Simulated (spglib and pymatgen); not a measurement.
The cell below is in an arbitrary setting: basis, origin, orientation and order of atoms are not standard.

```
CELL_PARAMETERS angstrom
     -3.07811     5.53263   -24.81496
     -0.11165     0.00000    24.81496
      0.11165    11.06526   -24.81496
ATOMIC_POSITIONS crystal
  Cs 0.46948 0.74688 0.61571
  Cs 0.46948 0.30788 0.61581
  Cs 0.46968 0.10838 0.28251
  Cs 0.46968 0.94138 0.61551
  Cs 0.46948 0.91368 0.28251
  Cs 0.47068 0.12048 0.61521
  Cs 0.46948 0.47448 0.28241
  Cs 0.47068 0.28708 0.28181
  Fe 0.45808 0.35358 0.95231
  Fe 0.45808 0.85858 0.95731
  Mo 0.46928 0.70598 0.94941
  Mo 0.46928 0.20558 0.94901
  Mo 0.47028 0.55038 0.61491
  Mo 0.47048 0.51928 0.94881
  Mo 0.47048 0.01888 0.94841
  Mo 0.47028 0.71798 0.28251
  O  0.47548 0.39478 0.79441
  O  0.00488 0.98798 0.04171
  O  0.47008 0.62148 0.61511
  O  0.12528 0.64158 0.57421
  O  0.92468 0.48798 0.79971
  O  0.47008 0.78888 0.28251
  O  0.47608 0.03258 0.79301
  O  0.47308 0.94508 0.94591
  O  0.01028 0.73988 0.10451
  O  0.47548 0.19818 0.09781
  O  0.47608 0.83818 0.09861
  O  0.28528 0.45648 0.22891
  O  0.00768 0.02588 0.25461
  O  0.92148 0.19198 0.64551
  O  0.28528 0.58108 0.85351
  O  0.00488 0.76738 0.32111
  O  0.92148 0.84718 0.80071
  O  0.46748 0.77928 0.95091
  O  0.92468 0.83158 0.64331
  O  0.46748 0.27768 0.94931
  O  0.00768 0.37668 0.10541
  O  0.12528 0.23558 0.66821
  O  0.01028 0.38828 0.25291
  O  0.47308 0.44788 0.94871
```

Problem. Reduce this cell to its standard setting and name the space group.

Solution. Monoclinic, point group m, Pearson symbol mS80; the primitive cell holds 40 atoms. Sites, in one of the equivalent choices of origin:

Space group Cc (No. 9); a = 6.380 Å, b = 11.065 Å, c = 24.815 Å, α = γ = 90.00°, β = 90.26°

```tsv
atom	site	symmetry	x	y	z
Cs	4a	1	0.0006	0.3333	0.1592
Cs	4a	1	0.0001	0.3335	0.3376
Cs	4a	1	0.0000	0.6666	0.0321
Cs	4a	1	0.0000	0.6667	0.4712
Fe	4a	1	0.4943	0.5025	0.2506
Mo	4a	1	0.0005	0.0002	0.5938
Mo	4a	1	0.4999	0.5002	0.4065
Mo	4a	1	0.0004	0.6662	0.2286
O	4a	1	0.0030	0.1517	0.0689
O	4a	1	0.2704	0.4258	0.0687
O	4a	1	0.2260	0.0776	0.5688
O	4a	1	0.0033	0.1528	0.4303
O	4a	1	0.2691	0.4254	0.4302
O	4a	1	0.2276	0.0782	0.9302
O	4a	1	0.0018	0.0014	0.6677
O	4a	1	0.4990	0.5008	0.3329
O	4a	1	0.0003	0.6663	0.1575
O	4a	1	0.2677	0.6397	0.2524
O	4a	1	0.4079	0.3123	0.2515
O	4a	1	0.3279	0.0470	0.2517
```

The structure is the DFT-relaxed one (GGA, GGA+U or r2SCAN) of Materials Project entry mp-1226269. Analysis: spglib and pymatgen, 0.01 Å.
